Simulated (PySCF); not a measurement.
Gas-phase reaction: 2 SbBr3 → 2 Sb + 3 Br2

Method: PySCF energies plus ideal-gas RRHO corrections (1 bar). † marks an energy on the PBE0/def2-TZVP geometry and frequencies; other levels use their own. Open shells (unrestricted): Sb (multiplicity 4); the rest are closed-shell singlets. B3LYP is the form with VWN-RPA correlation. Sb: scalar-relativistic def2 core potential, no spin-orbit coupling. Br: all electrons, no relativistic terms. The harmonic model lacks anharmonicity and excited electronic states, which grow with temperature; levels with a mode under 35 cm⁻¹ are left out. Soft modes under 120 cm⁻¹ make the harmonic entropy rough for SbBr3.

```
level               ΔE electronic, kJ  ΔH°(298 K), kJ  ΔS°(298 K), J/K  ΔG°(1400 K), kJ
------------------  -----------------  --------------  ---------------  ---------------
B3LYP/def2-TZVP†                  996             991              346              519
HF/def2-TZVP†                     716             712              346              240
M06-2X/def2-TZVP†                 909             905              346              433
PBE0/def2-TZVP                   1007            1003              346              531
ωB97M-V/def2-TZVP†               1003             999              346              527
ωB97X-V/def2-TZVP†               1054            1050              346              578
```
ΔH° is lowest at HF/def2-TZVP† and highest at ωB97X-V/def2-TZVP†. No reference value is set beside these.
